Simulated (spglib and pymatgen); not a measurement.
Simulated powder pattern, Fe Kα, λ = 1.93735 Å (kinematic, ideal powder, no thermal factors, no anomalous dispersion; the 14 strongest lines at most, above 1 %, up to 2θ = 90°):

```tsv
2θ (°)	I/Imax (%)
19.16	10
28.64	11
38.88	100
38.99	49
45.56	5.3
49.83	24
52.92	21
53.18	41
67.66	21
67.96	10
75.64	15
75.86	29
86.07	11
86.14	5.5
```

### Question
Pick the candidate that matches the pattern.
A. LiTbGe, P-62m (No. 189), a = b = 7.0748 Å, c = 4.2422 Å, α = β = 90.00°, γ = 120.00°
B. Sr2LiGe3, Fmmm (No. 69), a = 8.6956 Å, b = 9.1975 Å, c = 14.9701 Å, α = β = γ = 90.00°
C. Sr(GeRu)2, I4/mmm (No. 139), a = b = 4.3217 Å, c = 10.3343 Å, α = β = γ = 90.00°
D. Sr(AlGe)2, P-3m1 (No. 164), a = b = 4.2280 Å, c = 7.4707 Å, α = β = 90.00°, γ = 120.00°

### Answer
B, Sr2LiGe3, Fmmm (No. 69), a = 8.6956 Å, b = 9.1975 Å, c = 14.9701 Å, α = β = γ = 90.00°

Other candidates: Sr(GeRu)2, DFT-relaxed, Materials Project mp-19787; Sr(AlGe)2, DFT-relaxed, Materials Project mp-1070483; LiTbGe, DFT-relaxed, Materials Project mp-1078961.

Structure: Materials Project mp-1103453, relaxed with DFT. Analysis: spglib and pymatgen, 0.01 Å.
